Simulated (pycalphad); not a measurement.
All values are pycalphad results on the COST 507 light-alloy database (1999) (1 atm), not direct measurements. These are 1990s assessments: newer ones move some temperatures and phases. Amounts are mole fractions of atoms. Diffusion is slow at the low end, where real alloys seldom reach equilibrium.

Task: Give the equilibrium state of Ti-3.22Nb (at.%) at 650 K.

Result: 
```
T = 650.00 K, P = 101325 Pa, N = 1 mol of atoms
G = -24247 J/mol, H = 9880 J/mol, S = 52.50 J/(mol K)  (SER reference)
chemical potentials (J/mol): Ti -24132, Nb -27703
phase             fraction      x(Ti)      x(Nb)
HCP_A3              0.9725     0.9939     0.0061
BCC_A2              0.0275     0.0461     0.9539
```

BCC_A2 is bcc; HCP_A3 is hcp.
